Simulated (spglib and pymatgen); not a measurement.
Ce₃GaBr₃: cubic, a = 6.0804 Å, b = 6.0804 Å, c = 6.0804 Å, α = 90.00°, β = 90.00°, γ = 90.00°.

Task: Compute d for (1 2 -1) and (110) and their interplanar angle.

Result: d(1 2 -1) = 2.482 Å, d(110) = 4.299 Å, angle between normals 30.0°; both lie in the zone [1 -1 -1].

Task: Compute d for (021) and (130) and their interplanar angle.

Result: d(021) = 2.719 Å, d(130) = 1.923 Å, angle between normals 31.9°; both lie in the zone [-3 1 -2].

Task: Compute d for (-1 2 -1) and (1 -1 0) and their interplanar angle.

Result: d(-1 2 -1) = 2.482 Å, d(1 -1 0) = 4.299 Å, angle between normals 150.0°; both lie in the zone [-1 -1 -1].

Structure: Materials Project mp-569898, relaxed with DFT. Worked out with spglib and pymatgen to 0.01 Å.
